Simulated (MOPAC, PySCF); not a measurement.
Complex: H2O (SMILES O) (first 3 atoms) with C3H8O (SMILES CC(C)O); geometry from B3LYP-D3(BJ)/def2-TZVP.
(charge 0, multiplicity 1):
```csv
atom,x (Å),y (Å),z (Å)
O,-0.5100,-0.2500,0.8198
H,-0.8964,0.4894,0.3410
H,-0.8404,-0.1695,1.7318
C,1.0367,-1.1828,3.9209
C,0.1286,-0.0105,4.2592
C,0.6992,1.3225,3.8152
O,-1.1505,-0.1470,3.6011
H,1.9991,-1.0795,4.4260
H,1.2091,-1.2297,2.8445
H,0.5937,-2.1288,4.2431
H,-0.0485,0.0160,5.3412
H,0.0072,2.1317,4.0504
H,0.8784,1.3152,2.7388
H,1.6447,1.5164,4.3234
H,-1.5391,-0.9918,3.8550
```

Counterpoise-corrected where a basis set is named; no monomer relaxation. Rows marked so take none.

Rows in 3-21G, 6-31G* carry no dispersion term and start afresh at each structure (6-31G* with six Cartesian d functions). The state reached by AM1 isn't checked.

The values were computed with MOPAC for AM1 (differences of heats of formation); PySCF for 3-21G rows, 6-31G* rows. Each number belongs to the level named beside it.

Task: One of these levels gives -15.49 kcal/mol for the interaction energy. Which?
A) AM1
B) B3LYP/3-21G (no counterpoise)
C) HF/6-31G*
D) B3LYP/6-31G*

Result: B, B3LYP/3-21G (no counterpoise). The others give -2.70 (AM1), -4.27 (HF/6-31G*), -5.49 (B3LYP/6-31G*)
